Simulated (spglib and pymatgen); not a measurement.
Simulated powder pattern, Co Kα, λ = 1.79026 Å (kinematic, ideal powder, no thermal factors, no anomalous dispersion; the 14 strongest lines at most, above 1 %, up to 2θ = 90°):

```
2θ (°)  I/Imax (%)
------  ----------
23.61           10
41.50           62
45.69           25
48.30           44
49.30           86
52.21           26
55.36          100
57.92           12
58.05           35
63.42          8.5
75.71           11
78.67           10
81.37           20
88.45           22
```

Pick the candidate that matches the pattern.
A. ScGePd, P-62m (No. 189), a = b = 6.7289 Å, c = 3.9379 Å, α = β = 90.00°, γ = 120.00°
B. PrScGe, I4/mmm (No. 139), a = b = 4.3378 Å, c = 16.1194 Å, α = β = γ = 90.00°
C. ScFeC2, P4/nmm, origin choice 1 (No. 129), a = b = 3.3542 Å, c = 7.3150 Å, α = β = γ = 90.00°
D. Sc(FeGe)6, P6/mmm (No. 191), a = b = 5.0531 Å, c = 8.1376 Å, α = β = 90.00°, γ = 120.00°

D, Sc(FeGe)6, P6/mmm (No. 191), a = b = 5.0531 Å, c = 8.1376 Å, α = β = 90.00°, γ = 120.00°

Other candidates: ScGePd, DFT-relaxed, Materials Project mp-1078402; PrScGe, DFT-relaxed, Materials Project mp-4738; ScFeC2, DFT-relaxed, Materials Project mp-1080113.

The structure is the DFT-relaxed one (GGA, GGA+U or r2SCAN) of Materials Project entry mp-19739. (spglib and pymatgen; tolerance 0.01 Å.)
